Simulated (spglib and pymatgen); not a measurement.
```
CELL_PARAMETERS angstrom
      4.06510     0.00000     0.00000
      0.00000     4.06510     0.00000
      0.00000     0.00000     5.46109
ATOMIC_POSITIONS crystal
  Sm 0.50000 0.50000 0.70145
  Si 0.00000 0.00000 0.96596
  Pt 0.50000 0.00000 0.19571
  Pt 0.00000 0.50000 0.19571
  Pt 0.00000 0.00000 0.54937
```

Problem. Write the same structure as an XYZ file.

Solution. 
```xyz
5
Lattice="4.0651 0.0000 0.0000 0.0000 4.0651 0.0000 0.0000 0.0000 5.4611" Properties=species:S:1:pos:R:3 pbc="T T T"
Sm     2.0326     2.0326     3.8307
Si     0.0000     0.0000     5.2752
Pt     2.0326     0.0000     1.0688
Pt     0.0000     2.0326     1.0688
Pt     0.0000     0.0000     3.0002
```

Coordinates from mp-1207210 of the Materials Project (computed, not measured). Worked out with spglib and pymatgen to 0.01 Å.
